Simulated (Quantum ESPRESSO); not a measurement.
**Quick settings and what they miss: the (100) slab of WC (cut from a parent of space group no. 187; 8 atoms in the cell)**

Self-consistent single point.

```
WC
1.0
    2.91659     0.00000     0.00000
    0.00000     2.83944     0.00000
    0.00000     0.00000    18.41950
W C
4 4
Direct
  0.64664   0.02163   0.31726
  0.17566   0.97881   0.46012
  0.66941   0.99329   0.58950
  0.16205   0.98596   0.72204
  0.19095   0.52776   0.27010
  0.67844   0.51681   0.40712
  0.13108   0.51339   0.54834
  0.67912   0.46236   0.68553
```

Method of the run: PBE, SSSP 1.1.2 efficiency (PBE) pseudopotentials (plane waves; Quantum ESPRESSO).

Base settings: ecutwfc = 45 Ry; ecutrho = 360 Ry; occupations = smearing; smearing = fd; degauss = 0.0036749 Ry; mixing_mode = local-TF; potentials = {W: W_pbe_v1.2.uspp.F.UPF, C: C.pbe-n-kjpaw_psl.1.0.0.UPF}; K_POINTS = automatic 8 8 1 0 0 0; conv_thr = 1e-10 Ry; mixing_beta = 0.3.

Tight run (finer mesh or higher cutoff; not a proven limit): ecutwfc: 45 Ry → 63 Ry; ecutrho: 360 Ry → 504 Ry; conv_thr: 1e-10 Ry → 7.3e-11 Ry; K_POINTS: automatic 8 8 1 0 0 0 → automatic 11 11 1 0 0 0. It gave Fermi level (on the code's own zero) 8.86 eV; pressure averaged over the cell with its vacuum 0.80 GPa; largest force (vector length) 4.034 eV/Å.

Quick runs, as changes from the base:
- A: the base itself
- B: ecutwfc: 45 Ry → 31 Ry; ecutrho: 360 Ry → 248 Ry; smearing: fd → cold; degauss: 0.0036749 Ry → 0.0147 Ry; K_POINTS: automatic 8 8 1 0 0 0 → automatic 4 4 1 0 0 0
- C: ecutwfc: 45 Ry → 27 Ry; ecutrho: 360 Ry → 216 Ry; K_POINTS: automatic 8 8 1 0 0 0 → automatic 3 3 1 0 0 0
- D: K_POINTS: automatic 8 8 1 0 0 0 → automatic 4 4 1 0 0 0
- E: ecutwfc: 45 Ry → 36 Ry; ecutrho: 360 Ry → 288 Ry; smearing: fd → cold; degauss: 0.0036749 Ry → 0.0147 Ry; K_POINTS: automatic 8 8 1 0 0 0 → automatic 2 2 1 0 0 0
- F: ecutwfc: 45 Ry → 22 Ry; ecutrho: 360 Ry → 176 Ry; conv_thr: 1e-10 Ry → 7.3e-05 Ry; K_POINTS: automatic 8 8 1 0 0 0 → automatic 2 2 1 0 0 0

Energies are extrapolated to zero smearing width, which holds to low order in the width alone (under cold and Methfessel-Paxton smearing the free energy itself is taken).

The count of work is k-points × plane waves × bands × iterations; it is no time. Core times come from one kind of shared machine and are given to one figure; runs under 30 s give none.

The starting cell comes from a database of computed structures (which also holds hypothetical and non-ambient phases and stackings), without a prior relaxation at this level. The slab is cut from that crystal, and its faces are unrelaxed. Its atoms were displaced at random. Spin polarisation is off. The two faces of this cut differ, and no dipole correction was used. In the base run, forces exceed 1 eV/Å.

```
run  energy less tight (meV/atom)  largest miss in a force vector (eV/Å)  count of work / tight  core time / tight (rough)
---  ----------------------------  -------------------------------------  ---------------------  -------------------------
A                            15.4                                  0.198                   0.40                        0.4
B                           154.3                                  0.603                  0.053                       0.08
C                           293.6                                  0.411                  0.028                       0.07
D                            32.5                                  0.469                  0.099                        0.2
E                           277.2                                  2.348                  0.028                       0.10
F                           852.0                                  2.506                 0.0074                       0.03
```

Among the runs at the tight run's level, the energy misses run from 15.4 to 852.0 meV/atom.
